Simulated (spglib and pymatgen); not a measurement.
# Zr5AlSb3 in P6₃/mcm

```cif
data_Al2Sb6Zr10
_chemical_formula_sum 'Zr10 Al2 Sb6'
_space_group_name_H-M_alt 'P63/mcm'
_space_group_IT_number 193
_space_group_name_Hall '-P 6c 2'
_cell_length_a 8.69807
_cell_length_b 8.69807
_cell_length_c 5.84026
_cell_angle_alpha 90.000
_cell_angle_beta 90.000
_cell_angle_gamma 120.000
loop_
_atom_site_label
_atom_site_type_symbol
_atom_site_symmetry_multiplicity
_atom_site_Wyckoff_symbol
_atom_site_fract_x
_atom_site_fract_y
_atom_site_fract_z
_atom_site_occupancy
Zr1 Zr 6 g 0.27120 0.27120 0.25000 1
Zr2 Zr 4 d 0.33333 0.66667 0.00000 1
Al1 Al 2 b 0.00000 0.00000 0.00000 1
Sb1 Sb 6 g 0.61312 0.61312 0.25000 1
```

Problem. Decompose the zone-centre vibrations into irreducible representations and say which are IR or Raman active.

Solution. Point group 6/mmm, 18 atoms in the primitive cell, 54 modes. Γ = 2A1g + 3A2g + B1g + 2B2g + 3E1g + 5E2g + 4A2u + 4B1u + 2B2u + 6E1u + 4E2u. Acoustic: A2u + E1u. IR active: 3A2u + 5E1u. Raman active: 2A1g + 3E1g + 5E2g. Silent: 3A2g + B1g + 2B2g + 4B1u + 2B2u + 4E2u. (Labels as in phonopy's character tables, standard setting.)

Structure: Materials Project mp-1106245, relaxed with DFT. By spglib and pymatgen, symprec 0.01 Å.
